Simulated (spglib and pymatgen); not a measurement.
Ce₂In₅Pd₄ in P2₁/m

Space group P2₁/m (No. 11); a = 9.723 Å, b = 4.667 Å, c = 10.641 Å, α = γ = 90.00°, β = 102.70°

```
atom  site  symmetry       x       y       z
----  ----  --------  ------  ------  ------
Ce      2e         m  0.3263  0.2500  0.2966
Ce      2e         m  0.2244  0.2500  0.8892
In      2e         m  0.0826  0.7500  0.3469
In      2e         m  0.8329  0.2500  0.3501
In      2e         m  0.4226  0.7500  0.0790
In      2e         m  0.4060  0.2500  0.6401
In      2e         m  0.1181  0.7500  0.0750
Pd      2e         m  0.0168  0.2500  0.1849
Pd      2e         m  0.1227  0.2500  0.4964
Pd      2e         m  0.5738  0.2500  0.1839
Pd      2e         m  0.6290  0.2500  0.5127
```

**Question.** Expand the sites to the full conventional cell.

**Answer.** 22 atoms, in fractional coordinates:

```
atom       x       y       z
----  ------  ------  ------
Ce    0.3263  0.2500  0.2966
Ce    0.6737  0.7500  0.7034
Ce    0.2244  0.2500  0.8892
Ce    0.7756  0.7500  0.1108
In    0.0826  0.7500  0.3469
In    0.9174  0.2500  0.6531
In    0.1671  0.7500  0.6499
In    0.8329  0.2500  0.3501
In    0.4226  0.7500  0.0790
In    0.5774  0.2500  0.9210
In    0.4060  0.2500  0.6401
In    0.5940  0.7500  0.3599
In    0.1181  0.7500  0.0750
In    0.8819  0.2500  0.9250
Pd    0.0168  0.2500  0.1849
Pd    0.9832  0.7500  0.8151
Pd    0.1227  0.2500  0.4964
Pd    0.8773  0.7500  0.5036
Pd    0.4262  0.7500  0.8161
Pd    0.5738  0.2500  0.1839
Pd    0.3710  0.7500  0.4873
Pd    0.6290  0.2500  0.5127
```

Coordinates from mp-604594 of the Materials Project (computed, not measured). (spglib and pymatgen; tolerance 0.01 Å.)
